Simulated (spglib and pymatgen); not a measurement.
SrCu9Ge4: a form to analyse

A powder of SrCu9Ge4 is tetragonal.

Simulated powder pattern, Cu Kα, λ = 1.54184 Å (kinematic, ideal powder, no thermal factors, no anomalous dispersion; the 18 strongest lines at most, above 1 %, up to 2θ = 90°):

```csv
2θ (°),I/Imax (%)
14.81,12
15.07,31
33.62,23
33.99,21
34.11,22
37.03,55
37.37,100
45.06,82
45.44,84
45.49,16
45.63,86
45.96,27
46.34,28
53.71,19
72.50,15
73.21,11
79.68,19
89.22,13
```

**Question.** Index the lines and give the lattice centring and cell parameters.

**Answer.** Centring I, a = b = 8.313 Å, c = 11.963 Å, α = β = γ = 90.00°. Lines: 14.81° (002), 15.07° (110), 33.62° (114), 33.99° (222), 34.11° (310), 37.03° (204), 37.37° (312), 45.06° (215), 45.44° (323), 45.49° (006), 45.63° (411), 45.96° (314), 46.34° (330), 53.71° (404), 72.50° (417), 73.21° (613), 79.68° (624), 89.22° (723). The structure behind the pattern has space group I4/mcm (No. 140); the lines alone need not fix it.

Coordinates from mp-11144 of the Materials Project (computed, not measured). (spglib and pymatgen; tolerance 0.01 Å.)
